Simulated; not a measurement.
Unnamed-code run on MgI2 (P-3m1, 3 atoms in the cell): self-consistent single point.

Level of theory: HSE06, default PAW files made with PBE (plane waves; the unnamed code).

```xyz
3
Lattice="4.1957 0.0000 0.0000 -2.0978 3.6336 0.0000 0.0000 0.0000 7.1057" Properties=species:S:1:pos:R:3 pbc="T T T"
Mg     0.0000     0.0000     0.0000
I      0.0000     2.4224     1.6633
I      2.0978     1.2112     5.4424
```

Reference input (self-consistent single point, DFT, HSE06, plane waves, default PAW files made with PBE): basis.ecutwfc = 420 eV; kpoints.mp_grid.grid = 4 4 2; hamiltonian.xc = hse06; hamiltonian.pseudopotentials = {kind: paw} (the program's default PAW files); scf.occupations.method = fixed. This run's input differs from it in these lines:

Input for the unnamed code:
```diff
@@ -13,3 +13,3 @@
 kpoints:
-  mp_grid: { grid: [4, 4, 2] }
+  mp_grid: { grid: [5, 5, 3] }
 hamiltonian:
```

Output (repeated stretches shortened):

```
   [... inner SCF lines left out ...]
SCF 1 stopped early in 2 iterations: F = -16952.803448 eV  dr2 = 3.78e-4
Functional: x = pbe(κ = 0.804, μ = 0.2195149727645171) + 0.25 (exact − pbe) at short range (hse, ω = 0.20786987370883472 Å⁻¹), c = pbe(β = 0.06672455060314922); HSE06 as pw.x's `hse` composes it (authors' and Libxc's form: `xc: wpbeh`)
Exchange kernel: α = 0.2500, screened, ω = 0.2079 Å⁻¹, Wigner–Seitz truncation, v(0) = 1045.7857 eV·Å³, q-mesh 5×5×3, nearest image of the exchange supercell L = 20.98 Å, pair-density grid 18×18×30, without the augmentation charges, whose exchange [...]
   [... lines left out ...]
hybrid outer 2: dexx = +2.588e-7 eV, tail = 1.91e-8 eV, Δε = 2.76e-3 eV (about 1.14e-4 eV left of the loop's levels), ΔF = 1.08e-2 eV/Å (tail 2.03e-3)
Exchange kernel: α = 0.2500, screened, ω = 0.2079 Å⁻¹, Wigner–Seitz truncation, v(0) = 1045.7857 eV·Å³, q-mesh 5×5×3, nearest image of the exchange supercell L = 20.98 Å, pair-density grid 18×18×30, without the augmentation charges, whose exchange [...]
SCF 4 converged in 2 iterations: F = -16962.710357 eV  dr2 = 2.77e-10
hybrid outer 3: dexx = +2.037e-10 eV, tail = 7.18e-10 eV, Δε = 2.40e-5 eV (about 1.02e-5 eV left of the loop's levels), ΔF = 1.47e-4 eV/Å (tail 1.41e-4)
the search or the solves at the SCF's close seem to have found levels that the self-consistency loop had missed (the run counts 1) …
hybrid SCF converged: 3 outer / 14 inner (+2 warm-up), last move |dexx| = 2.04e-10 eV, tail = 7.18e-10 eV
Stability not checked (fock_operator)
Free energy (F): -16962.710357 eV
Frozen-core exchange: fock
Internal energy: -16962.710357 eV  (E = F + TS)
E sigma→0 (E₀):  -16962.710357 eV
Fermi energy:    3.520794 eV
--- Forces (eV/Å), atoms counted from 1 ---
   [... lines left out ...]
  atom   3  I      0.00000000    -0.00000000     0.10040881
--- Stress (GPa, compression-positive) ---
       -0.287191      -0.000000       0.000000
        0.000000      -0.287191       0.000000
        0.000000       0.000000      -0.037799
  P = ⅓ Tr σ = -0.2041 GPa (-2.041 kbar)
  The stress holds the Pulay correction. Without it, at fixed plane waves, as pw.x and ABINIT print it: P = -0.2221 GPa
```

The run converged, with 16 iterations in all over 4 SCF loops. Against the reference run the free energy drops by 5.0 meV/atom, the pressure moves little (-0.13 to -0.20 GPa), the largest force goes from 0.105 to 0.100 eV/Å and the gap on the mesh goes from 4.589 to 4.663 eV.

The starting cell comes from a database of computed structures (which also holds hypothetical and non-ambient phases and stackings), without a prior relaxation at this level. Spin-orbit coupling is off. The unnamed code's pressure includes its estimate of the finite-basis (Pulay) stress. Another mesh or the band path of this cell gives a smaller gap, so this value is not converged in the mesh.

Cost on one core of a shared machine: roughly 80 s.
